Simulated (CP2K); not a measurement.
A relaxation of cell and atoms of ZnF2 (P4_2/mnm, 6 atoms in the cell) with CP2K.

Method of the run: PBE, GPW, DZVP-MOLOPT-SR-GTH basis, GTH-PBE potentials (GTH_POTENTIALS) (CP2K 2026.2).

```xyz
6
Lattice="4.7693 0.0000 0.0000 0.0000 4.7693 0.0000 0.0000 0.0000 3.1771" Properties=species:S:1:pos:R:3 pbc="T T T"
Zn     2.3846     2.3846     1.5885
Zn     0.0000     0.0000     0.0000
F      3.3235     3.3235     0.0000
F      1.4458     1.4458     0.0000
F      3.8304     0.9389     1.5885
F      0.9389     3.8304     1.5885
```

Reference input (self-consistent single point, DFT PBE, GPW, DZVP-MOLOPT-SR-GTH basis, GTH-PBE potentials (GTH_POTENTIALS)): CUTOFF = 600 Ry; REL_CUTOFF = 40 Ry; SMEAR/METHOD = FERMI_DIRAC; ELECTRONIC_TEMPERATURE = 232.09 K; KPOINTS/SCHEME = MONKHORST-PACK 5 5 7; XC_FUNCTIONAL = PBE; Zn/BASIS_SET = DZVP-MOLOPT-SR-GTH; Zn/POTENTIAL = GTH-PBE-q12; F/BASIS_SET = DZVP-MOLOPT-SR-GTH; F/POTENTIAL = GTH-PBE-q7; METHOD = GPW; EPS_DEFAULT = 1e-10. This run's input differs from it in these lines:

```diff
@@ -2,3 +2,3 @@
   PROJECT scf
-  RUN_TYPE ENERGY_FORCE
+  RUN_TYPE CELL_OPT
   PRINT_LEVEL LOW
@@ -14,2 +14,3 @@
       EPS_DEFAULT 1E-10
+      EXTRAPOLATION USE_GUESS
     &END QS
@@ -22,3 +23,3 @@
       SCF_GUESS ATOMIC
-      EPS_SCF 1E-6
+      EPS_SCF 1E-7
       MAX_SCF 100
@@ -92,2 +93,20 @@
 &END FORCE_EVAL
+&MOTION
+  &CELL_OPT
+    OPTIMIZER BFGS
+    MAX_ITER 60
+    MAX_FORCE 4E-4
+    RMS_FORCE 3E-4
+    EXTERNAL_PRESSURE [GPa] 0
+    PRESSURE_TOLERANCE [bar] 200
+  &END CELL_OPT
+  &PRINT
+    &CELL ON
+    &END CELL
+    &RESTART OFF
+    &END RESTART
+    &RESTART_HISTORY OFF
+    &END RESTART_HISTORY
+  &END PRINT
+&END MOTION
```

Output (repeated stretches shortened):

```
 SCF WAVEFUNCTION OPTIMIZATION

  Step     Update method      Time    Convergence         Total energy    Change
     1 NoMix/Diag. 0.20E+00      -     1.85391461      -218.2005566685 -2.18E+02
     2 Broy./Diag. 0.20E+00      -     0.03721477      -211.8254767128  6.38E+00
     3 Broy./Diag. 0.20E+00      -     0.05488286      -215.6907792463 -3.87E+00
     4 Broy./Diag. 0.20E+00      -     0.00940386      -218.4779281683 -2.79E+00
     5 Broy./Diag. 0.20E+00      -     0.01776862      -217.9637039707  5.14E-01
     6 Broy./Diag. 0.20E+00      -     0.00236138      -218.2769762704 -3.13E-01
   [... 6 lines left out ...]
    13 Broy./Diag. 0.20E+00      -     0.00001005      -218.2113408726  6.50E-05
    14 Broy./Diag. 0.20E+00      -     0.00000121      -218.2113524012 -1.15E-05
    15 Broy./Diag. 0.20E+00      -     0.00000215      -218.2113657685 -1.34E-05
    16 Broy./Diag. 0.20E+00      -     0.00000009      -218.2113656884  8.00E-08
  *** SCF run converged in    16 steps ***

  Overlap energy of the core charge distribution:               0.00000000052178
  Self energy of the core charge distribution:               -416.55031918528852
  Core Hamiltonian energy:                                    124.04028402785045
  Hartree energy:                                             111.20080938793373
  Exchange-correlation energy:                                -36.90213991942682
  Electronic entropic energy:                                  -0.00000000000000
  Fermi energy:                                                 0.11291167256092

  Total energy:                                              -218.21136568840936
  Total energy (extrapolated to T->0):                       -218.21136568840936

   [... lines left out ...]
  Fermi energy:                                                 0.11216268437139
  Total energy:                                              -218.21156967864704
 OPT| Pressure deviation [bar]                                  18919.2071052780
 OPT| Pressure tolerance [bar]                                    200.0000000000
 OPT| Pressure is converged                                                   NO
  Fermi energy:                                                 0.10459367073892
  Total energy:                                              -218.21215288624884
 OPT| Pressure deviation [bar]                                    -13.0827490998
 OPT| Pressure tolerance [bar]                                    200.0000000000
 OPT| Pressure is converged                                                  YES
   [... lines left out ...]
  Electronic entropic energy:                                  -0.00000000000000
  Fermi energy:                                                 0.10459367073892

  Total energy:                                              -218.21215288624884
  Total energy (extrapolated to T->0):                       -218.21215288624884

 ENERGY| Total FORCE_EVAL ( QS ) energy [hartree]           -218.212152886248845
```

The run converged. 

Summary of the result:
```
Quantity                                                                                    Result
------------------------------------------------  ------------------------------------------------
Free energy E − TS                                                                   -5937.8552 eV
Top of the valence band (on the code's own zero)                                           0.27 eV
Gap on the k-point mesh                                                                    3.48 eV
Pressure                                                                                  0.00 GPa
Final cell                                        a = b = 4.808 Å, c = 3.196 Å, α = β = γ = 90.00°
Final volume per atom                                                                     12.31 Å³
Relaxation steps                                                                                13
```

The starting cell comes from a database of computed structures (which also holds hypothetical and non-ambient phases and stackings), without a prior relaxation at this level. Its lattice was rescaled by a random factor within 2.5 % of one. Values carry the incompleteness of an atom-centred basis.

Cost on one core of a shared machine: roughly 8 min.
